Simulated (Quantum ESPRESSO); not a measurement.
Quantum ESPRESSO 7.5, DFT, PBE, plane waves, SSSP 1.1.2 efficiency PBE: diamond, atoms displaced (C64), 64 atoms. Basis and mesh were picked for this test and aren't claimed converged.

```
Quantity                                                Value
----------------------------  -------------------------------
cell                          7.13, 7.13, 7.13 Å; 90, 90, 90°
distance to the nearest atom                   1.43 to 1.56 Å
task                                                      scf
k mesh                                                  2×2×2
ecutwfc                                                 45 Ry
ecutrho                                                360 Ry
occupations                                             fixed
conv_thr                                           6.4e-08 Ry
tprnfor                                                  true
tstress                                                 false
k-point pools (-nk)                                         8
mixing_mode                                   plain (default)
mixing_beta                                     0.7 (default)
mixing_ndim                                       8 (default)
k-points computed                                           8
bands                                                     128
electrons                                                 256
G-vectors of the density                               282545
FFT grid                                             81×81×81
```

Hardware: AMD EPYC (Zen 5), 96 cores on 1 socket, no SMT, 12 L3 cache groups.

Wall times, medians of two to five repeats, each run alone on the node (launch to exit). Processes are pinned to neighbouring cores unless said otherwise. The times hold for this build (conda-forge: Open MPI 5.0, OpenMP, OpenBLAS 0.3.34 (pthreads), FFTW, ScaLAPACK, ELPA). Scratch files lie in a memory file system.

All on 96 ranks. Base settings, kept where nothing else is said: diagonalization = david (default), diago_rmm_ndim = 4 (default), diago_rmm_conv = false (default), diago_cg_maxiter = 20 (default) (diago_thr_init not set). The candidates, on 96 cores each, agree within 1.0 meV/atom in energy, 10 meV/Å in forces (largest component):
A. diagonalization = rmm-davidson, diago_rmm_conv = true
B. diagonalization = rmm-davidson, diago_rmm_ndim = 2
C. diago_thr_init = 1e-05
D. the base settings
E. diagonalization = rmm-davidson, diago_rmm_ndim = 6
F. diagonalization = cg, diago_cg_maxiter = 5

Which choice gives the shortest wall time?

B (diagonalization = rmm-davidson, diago_rmm_ndim = 2), 6.2 s. At the other end F takes 5.8× as long.

| candidate | wall time | repeats | SCF iterations |
|---|---|---|---|
| B | 6.2 s | 2 runs within 6 % | 8 |
| A | 7.1 s | 2 runs within 7 % | 9 |
| D | 7.2 s | 2 runs within 6 % | 9 |
| E | 7.3 s | 2 runs within 6 % | 9 |
| C | 7.7 s | 2 runs within 1 % | 9 |
| F | 36 s | 2 runs within 2 % | 10 |

From the slowest to the fastest: The largest move is in non-local projectors (h_psi:calbec, add_vuspsi, s_psi): 21 s to 0.83 s.
